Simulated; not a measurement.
Input for the program: R-PBE0/def2-TZVPP on CH6O2Si (SMILES C[SiH](O)O).

Input for the program:
```yaml
crystal:
  periodic: [false, false, false]
  atoms:
    - {symbol: C, position_ang: [1.40793055, 0.07546740, -0.21384634]}
    - {symbol: Si, position_ang: [-0.38020908, 0.02773545, 0.25951578]}
    - {symbol: O, position_ang: [-1.06742893, -1.36716447, -0.30220024]}
    - {symbol: O, position_ang: [-1.06506628, 1.35554298, -0.43551487]}
    - {symbol: H, position_ang: [1.51421326, -0.01881729, -1.29657259]}
    - {symbol: H, position_ang: [1.86783057, 1.01701169, 0.09153112]}
    - {symbol: H, position_ang: [1.95537859, -0.74454803, 0.25441968]}
    - {symbol: H, position_ang: [-0.58827928, 0.05819962, 1.73163148]}
    - {symbol: H, position_ang: [-1.62688832, -1.86737472, 0.29504031]}
    - {symbol: H, position_ang: [-2.01748108, 1.46394737, -0.38400431]}
basis:
  gaussian:
    orbitals: def2-TZVPP
hamiltonian:
  xc: {name: PBE0}
scf: {lower_state_search: off}
```

The head of its log:

```
WARN dft: RAYON_NUM_THREADS=1 ignored (pool sized by the plan → 1); use --threads N
Functional definition: PBE0
these checks for a lower state are left out or cut short: stability, starts, cluster_reference, orbital_swaps, neighbouring_geometries, increment
integrals: 0.13 GiB planned
1127 factors; their error is unknown
mean field: 1.12 GiB planned
mean field evaluation 1: about -13091.4028 eV, gradient 8.2e1 eV
mean field evaluation 2: about -13078.7766 eV, gradient 1.2e2 eV
```

Question: Predict the final total energy.

Answer: -481.5325 hartree.
